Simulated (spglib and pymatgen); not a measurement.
Space group R-3, hexagonal axes (No. 148); a = 15.4534 Å, b = 15.4534 Å, c = 9.4760 Å, α = 90.00°, β = 90.00°, γ = 120.00°

```tsv
atom	site	symmetry	x	y	z
K	3b	-3.	0.0000	0.0000	0.5000
K	18f	1	0.2724	0.3851	0.0499
Nb	3a	-3.	0.0000	0.0000	0.0000
S	18f	1	0.0321	0.1914	0.2232
O	18f	1	0.2598	0.0017	0.1680
O	18f	1	0.1409	0.2351	0.2201
O	18f	1	0.1121	0.0134	0.1210
O	18f	1	0.1613	0.0107	0.3633
```

Primitive lattice vectors (Å):
```
 7.7267   4.4610   3.1587
-7.7267   4.4610   3.1587
 0.0000  -8.9220   3.1587
```

Problem. Compute the reciprocal basis b1, b2, b3 (a_i·b_j = 2π δ_ij).

Solution. rows in 1/Å:
```
 0.4066   0.2347   0.6631
-0.4066   0.2347   0.6631
 0.0000  -0.4695   0.6631
```

Zone volume 0.3797 Å⁻³.

Problem. Reduce the Γ-centred 6×6×6 Monkhorst–Pack mesh by symmetry and time reversal: how many points are left?

Solution. 40 of 216.

Problem. Give a standard band path and its points in this reciprocal basis.

Solution. Several could match; the one computed here: the path of Hinuma et al. (seekpath, lattice type hR2): Γ–L, L–T, T–P_0, P_2–Γ, Γ–F.

```
point      k1       k2      k3
-----  ------  -------  ------
Γ      0.0000   0.0000  0.0000
L      0.5000   0.0000  0.0000
T      0.5000  -0.5000  0.5000
P_0    0.2502  -0.7498  0.2502
P_2    0.2502   0.2502  0.2502
F      0.5000  -0.5000  0.0000
```

The structure is the DFT-relaxed one (GGA, GGA+U or r2SCAN) of Materials Project entry mp-17499. Worked out with spglib and pymatgen to 0.01 Å.
